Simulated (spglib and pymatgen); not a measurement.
Simulated powder pattern, Cu Kα, λ = 1.54184 Å (kinematic, ideal powder, no thermal factors, no anomalous dispersion; the 14 strongest lines at most, above 1 %, up to 2θ = 90°):

| 2θ (°) | I/Imax (%) |
|---|---|
| 13.41 | 34 |
| 15.84 | 23 |
| 18.33 | 39 |
| 19.11 | 19 |
| 24.66 | 100 |
| 25.96 | 59 |
| 27.00 | 31 |
| 27.68 | 36 |
| 28.36 | 40 |
| 29.40 | 32 |
| 30.66 | 31 |
| 33.40 | 21 |
| 35.59 | 20 |
| 35.86 | 18 |

Problem. Which structure gives this pattern?
A. ErWClO4, C2/m (No. 12), a = 10.3290 Å, b = 7.3205 Å, c = 6.9640 Å, α = γ = 90.00°, β = 107.91°
B. LuBi2ClO4, P4/mmm (No. 123), a = b = 3.8571 Å, c = 9.0152 Å, α = β = γ = 90.00°
C. LuWClO4, P-1 (No. 2), a = 5.9863 Å, b = 6.5353 Å, c = 6.9597 Å, α = 73.44°, β = 77.17°, γ = 70.71°
D. LuTiClO3, C2/m (No. 12), a = 9.8446 Å, b = 3.8653 Å, c = 9.6755 Å, α = γ = 90.00°, β = 106.81°

Solution. C, LuWClO4, P-1 (No. 2), a = 5.9863 Å, b = 6.5353 Å, c = 6.9597 Å, α = 73.44°, β = 77.17°, γ = 70.71°

Other candidates: LuBi2ClO4, DFT-relaxed, Materials Project mp-550805; ErWClO4, DFT-relaxed, Materials Project mp-1103556; LuTiClO3, DFT-relaxed, Materials Project mp-1210698.

Coordinates from mp-1103690 of the Materials Project (computed, not measured). (spglib and pymatgen; tolerance 0.01 Å.)
